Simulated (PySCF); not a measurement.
FSi, SMILES F[Si] (connectivity only; charge and spin as stated), charge +1, multiplicity 1.

Geometry optimised at B3LYP-D3(BJ)/def2-TZVPD.

Two levels are set side by side: TDA-PBE/def2-TZVPD (PySCF) and TDA-LC-ωPBE/def2-TZVPD (PySCF). Vertical, same geometry. The lowest singlet is HOMO→LUMO 92 % with PBE and HOMO→LUMO+1 96 % with the other functional; states are paired by order. Differences are taken from unrounded values.

```tsv
quantity	TDA-PBE
lowest singlet excitation (eV)	7.29
lowest triplet excitation (TDA) (eV)	4.48
first bright state (f over 0.05) (eV)	7.29
its oscillator strength	0.22
```

Question: These are the TDA-PBE values. What does TDA-LC-ωPBE give? (An estimate is asked for; the answer gives what the named calculation found.)

Answer: 
| quantity | TDA-LC-ωPBE | TDA-PBE minus TDA-LC-ωPBE |
|---|---|---|
| lowest singlet excitation (eV) | 7.50 | -0.21 |
| lowest triplet excitation (TDA) (eV) | 4.29 | 0.19 |
| first bright state (f over 0.05) (eV) | 7.50 | -0.21 |
| its oscillator strength | 0.29 | -0.07 |

Rough cost on one machine, each run with all the roots and properties that it gave: TDA-LC-ωPBE against TDA-PBE within a factor of 2.
